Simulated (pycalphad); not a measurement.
Computed with pycalphad from the COST 507 light-alloy database (1999), at 1 atm. The database dates from 1999; later assessments differ in places, in temperatures and in the compounds included. Phase fractions are per mole of atoms. Kinetics are ignored, which matters at the lower temperatures.

Give the equilibrium state of Ta-13.18Ti (at.%) at 2975 K.

bcc, fraction 0.656, with 9.7 Ti at.%; liquid, fraction 0.344, with 19.7 Ti at.%.

Give the equilibrium state of Ta-13.18Ti (at.%) at 575 K.

bcc, fraction 0.955, with 9.1 Ti at.%; hcp, fraction 0.045, with 99.02 Ti at.%.
